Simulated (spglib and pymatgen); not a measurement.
Space group P2₁/m (No. 11); a = 5.6341 Å, b = 6.8938 Å, c = 9.5230 Å, α = γ = 90.00°, β = 90.09°

| atom | site | symmetry | x | y | z |
|---|---|---|---|---|---|
| K | 2e | m | 0.2536 | 0.2500 | 0.9302 |
| K | 4f | 1 | 0.2456 | 0.5109 | 0.2958 |
| Ni | 2e | m | 0.7443 | 0.2500 | 0.3473 |
| P | 2e | m | 0.2429 | 0.2500 | 0.5800 |
| C | 2e | m | 0.7530 | 0.2500 | 0.0829 |
| O | 2e | m | 0.2438 | 0.7500 | 0.0523 |
| O | 2e | m | 0.5539 | 0.2500 | 0.1541 |
| O | 2e | m | 0.9492 | 0.2500 | 0.1576 |
| O | 2e | m | 0.0024 | 0.2500 | 0.4991 |
| O | 2e | m | 0.4524 | 0.2500 | 0.4748 |
| O | 4f | 1 | 0.2562 | 0.0669 | 0.6761 |

Problem. Expand the sites to the full conventional cell.

Solution. 26 atoms, in fractional coordinates:

| atom | x | y | z |
|---|---|---|---|
| K | 0.2536 | 0.2500 | 0.9302 |
| K | 0.7464 | 0.7500 | 0.0698 |
| K | 0.2456 | 0.5109 | 0.2958 |
| K | 0.2456 | 0.9891 | 0.2958 |
| K | 0.7544 | 0.0109 | 0.7042 |
| K | 0.7544 | 0.4891 | 0.7042 |
| Ni | 0.2557 | 0.7500 | 0.6527 |
| Ni | 0.7443 | 0.2500 | 0.3473 |
| P | 0.2429 | 0.2500 | 0.5800 |
| P | 0.7571 | 0.7500 | 0.4200 |
| C | 0.2470 | 0.7500 | 0.9171 |
| C | 0.7530 | 0.2500 | 0.0829 |
| O | 0.2438 | 0.7500 | 0.0523 |
| O | 0.7562 | 0.2500 | 0.9477 |
| O | 0.4461 | 0.7500 | 0.8459 |
| O | 0.5539 | 0.2500 | 0.1541 |
| O | 0.0508 | 0.7500 | 0.8424 |
| O | 0.9492 | 0.2500 | 0.1576 |
| O | 0.0024 | 0.2500 | 0.4991 |
| O | 0.9976 | 0.7500 | 0.5009 |
| O | 0.4524 | 0.2500 | 0.4748 |
| O | 0.5476 | 0.7500 | 0.5252 |
| O | 0.2562 | 0.0669 | 0.6761 |
| O | 0.2562 | 0.4331 | 0.6761 |
| O | 0.7438 | 0.5669 | 0.3239 |
| O | 0.7438 | 0.9331 | 0.3239 |

The structure is the DFT-relaxed one (GGA, GGA+U or r2SCAN) of Materials Project entry mp-754510. Worked out with spglib and pymatgen to 0.01 Å.
